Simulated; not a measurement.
# GeSO (1T monolayer (Janus)): converging the G0W0 gap, part 2 of 2

How do accuracy and time trade against each other in G0W0 on GeSO (1T monolayer (Janus))?

G0W0 on LDA, plane waves, PAW; PAW set soft_1. Known limits of the many-body steps: not at the basis limit; coarse mesh for a sheet; no spin-orbit coupling.

So far. Step 5 (840 empty bands, screening to 135 eV): Against the run with 6×6×1 mesh, 457 empty bands, screening to 90 eV, PAW set soft_1 files, the gap moves by −0.03 eV.

### Step 6. Changing the k mesh: 3×3×1 mesh, 212 empty bands, screening to 54 eV, PAW set soft_1 files

Only the mesh changes. It samples the long-range screening, which converges on its own terms. Bands and cutoff differ from the step before, so it is read against an earlier run that matches them.

The input, input.yaml:

```yaml
crystal:
  lattice:
    - [3.1242280959, 0.0, 0.0]
    - [-1.5621140479, 2.7056608982, 0.0]
    - [0.0, 0.0, 27.9]
  atoms:
    - { symbol: Ge, position: [0.0, 0.0, 0.5092491062] }
    - { symbol: O, position: [0.3333333333, 0.6666666667, 0.5417298871] }
    - { symbol: S, position: [0.6666666667, 0.3333333333, 0.4582701129] }
  periodic: [true, true, false]
kpoints:
  mp_grid: { grid: [3, 3, 1] }
hamiltonian:
  xc: lda
  pseudopotentials: { kind: paw, paw: { folder: soft_1 }, xc_functional: pbe }
scf:
  occupations: { method: fixed }
gw:
  n_empty_bands: 212
  ecut_chi: 54.0
  qp_bands: [v2, c2]
  qp_kpoints: band_edges
  screening: { model: contour_deformation }
```

The run is started by

```console
$ dft run input.yaml --threads 4 --pin off --max-ram 17510MiB --backend cpu --events-out ev --progress --plain --runs-dir out
```

Numbers of over 12 decimals in the logs are rounded to 6 here.

The log of the run:

```text
[...]
Crystal: 3 atoms, lattice volume = 235.842 Å³
Basis set: ecut = 420 eV, 4569 PW (Γ)
Bands: 17, of which v1, the nominal top of the filled ones, is band 13 counted from 1 (12 counted from 0)
Symmetry: 6 space group operations
[...]
k-points: 3 of 9 (time reversal used)
[...]
0    15     -1.0197    -6.2937    -3.8319   -10.4692  0.5988    -0.5900    -0.6761  root ?
     1    12     -8.0264   -22.3304     4.2597   -18.1138  0.5333    -7.9840    -7.9832  root ?
     1    13     -6.9582   -20.3275     3.0847   -17.3334  0.5264    -6.8709    -6.8676  root ?
     1    14     -4.5285   -12.0285    -4.4167   -16.9490  0.5528    -3.7779    -4.0248  root ?
     1    15     -1.5666    -9.0135    -5.0463   -14.5222  0.5609    -0.9195    -1.1042  root ?
[key lines of the parts left out:]
SCF converged after 12 iterations
Free energy (F): -5639.376569 eV
Fermi energy:    -5.976384 eV
```

Run time: 12 s. Hardware: 4 threads of Arm Neoverse V1, shared host; peak memory 1.2 GiB.

Numbers from this step:

* bands summed: 225
* plane waves in the screening matrix: 195
* G0W0 gap on the mesh: 0.7107 eV
* k of the valence top: 0, 0, 0
* k of the conduction bottom: 0, 0, 0
* starting gap on the mesh: 0.4168 eV
* least direct G0W0 gap on the computed points: 0.7107 eV

Against the run with 6×6×1 mesh, 212 empty bands, screening to 54 eV, PAW set soft_1 files, the gap moves by −1.16 eV, while the start moved by −0.04 eV.

### Step 7. Changing the k mesh: 9×9×1 mesh, 212 empty bands, screening to 54 eV, PAW set soft_1 files

input.yaml, as its differences from that of step 6:

```diff
@@ -11,3 +11,3 @@
 kpoints:
-  mp_grid: { grid: [3, 3, 1] }
+  mp_grid: { grid: [9, 9, 1] }
 hamiltonian:
```

The log of the run:

```text
[...]
Crystal: 3 atoms, lattice volume = 235.842 Å³
Basis set: ecut = 420 eV, 4569 PW (Γ)
Bands: 17, of which v1, the nominal top of the filled ones, is band 13 counted from 1 (12 counted from 0)
Symmetry: 6 space group operations
[...]
k-points: 12 of 81 (time reversal used)
[...]
5    13     -6.8635   -18.9818     2.1061   -16.6605  0.6636    -7.0946    -7.0787  root
[...]
11    12     -8.4845   -23.2718     4.5329   -18.4288  0.6265    -8.8417    -8.7946  root ?
    11    13     -7.8348   -20.2534     2.8210   -17.1347  0.6542    -8.1746    -8.1325  root ?
    11    14     -3.7755   -12.9220    -3.4920   -18.0694  0.6638    -2.3137    -2.1200  root ?
    11    15     -0.6155    -9.0071    -4.0380   -14.4114  0.7071     0.6184     0.7508  root ?
[key lines of the parts left out:]
SCF converged after 10 iterations
Free energy (F): -5639.836212 eV
Fermi energy:    -6.086104 eV
```

Elapsed: 2.2 min, on 4 threads; peak memory 1.5 GiB.

This step gave:

```
bands summed                                 : 225
plane waves in the screening matrix          : 195
G0W0 gap on the mesh                         : 1.922 eV
k of the valence top                         : 0, 0, 0
k of the conduction bottom                   : 0, 0, 0
starting gap on the mesh                     : 0.4636 eV
least direct G0W0 gap on the computed points : 1.922 eV
```

Against the run with 3×3×1 mesh, 212 empty bands, screening to 54 eV, PAW set soft_1 files, the gap moves by +1.21 eV, while the start moved by +0.05 eV.

### Step 8. The runs together

Times are wall times on 4 threads of Arm Neoverse V1, shared host, good to a factor of about two.

| mesh | files | frequency | bands summed | cutoff (eV) | start (eV) | G0W0 (eV) | time | host memory (GiB) |
| --- | --- | --- | --- | --- | --- | --- | --- | --- |
| 6×6×1 | PAW set soft_1 | contour deformation | 88 | 27 | 0.453 | 1.809 | 12 s | 0.69 |
| 6×6×1 | PAW set soft_1 | contour deformation | 225 | 54 | 0.453 | 1.870 | 43 s | 1.5 |
| 6×6×1 | PAW set soft_1 | contour deformation | 470 | 90 | 0.453 | 1.917 | 3.6 min | 3.7 |
| 6×6×1 | PAW set soft_1 | contour deformation | 853 | 135 | 0.453 | 1.882 | 15 min | 8.3 |
| 3×3×1 | PAW set soft_1 | contour deformation | 225 | 54 | 0.417 | 0.711 | 12 s | 1.2 |
| 9×9×1 | PAW set soft_1 | contour deformation | 225 | 54 | 0.464 | 1.922 | 2.2 min | 1.5 |

The parts of the quasiparticle energy at the two band edges (eV; QP = start + Σx + Σc − Vxc):

| run | edge | start | Σx | Σc | Vxc | Z | QP |
| --- | --- | --- | --- | --- | --- | --- | --- |
| 88 bands | valence top | -6.07 | -19.17 | 2.28 | -17.06 | 0.61 | -5.91 |
| 88 bands | conduction bottom | -5.62 | -11.05 | -2.83 | -15.40 | 0.63 | -4.10 |
| 225 bands | valence top | -6.07 | -19.17 | 2.01 | -17.06 | 0.61 | -6.18 |
| 225 bands | conduction bottom | -5.62 | -11.05 | -3.04 | -15.40 | 0.63 | -4.31 |
| 470 bands | valence top | -6.07 | -19.17 | 1.83 | -17.06 | 0.60 | -6.36 |
| 470 bands | conduction bottom | -5.62 | -11.05 | -3.18 | -15.40 | 0.63 | -4.44 |
| 853 bands | valence top | -6.07 | -19.17 | 1.75 | -17.06 | 0.60 | -6.44 |
| 853 bands | conduction bottom | -5.62 | -11.05 | -3.29 | -15.40 | 0.62 | -4.56 |

### Step 9. What came out

```json
{"88 bands, 27 eV": "1.809 eV", "225 bands, 54 eV": "1.870 eV", "470 bands, 90 eV": "1.917 eV", "853 bands, 135 eV": "1.882 eV", "mesh and start": "6×6×1, LDA"}
```

In words: From 88 to 853 bands the gap moves by +0.07 eV while the time grows 79-fold. Σc changes by −0.53 eV at the valence top and −0.46 eV at the conduction bottom, so the levels themselves move more than the gap between them. The gap turns back along the series, so no limit is drawn from it. On the 3×3×1 mesh in place of 6×6×1 the gap differs by −1.16 eV, of which −0.04 eV is already in the start. On the 9×9×1 mesh in place of 6×6×1 the gap differs by +0.05 eV, of which +0.01 eV is already in the start. The mesh in the plane is coarse for a sheet; gap and any exciton binding can still move on denser ones. The many-body steps are scalar-relativistic: spin-orbit coupling is not in them. The program marks a band-edge row as in doubt, so the gap is less sure than its digits.

[Paths, hosts, dates, memory and timing lines, banners, echoed tables and standing remarks are left out of the program output.]

[Logs are printed without paths, hosts, clocks, repeated set-up lines and the standing remarks that a program may print on its own settings, such as how far it seeks lower states.]

[Runs of the session that timed out or met a known fault of the program may be left out.]

[Cells called generated may have been cut or substituted from an entry of the Crystallography Open Database or the Materials Project.]

[Hosts, paths, dates, database ids (printed as entryN), source tags and the programs' standing remarks are cut or masked in the printed files.]
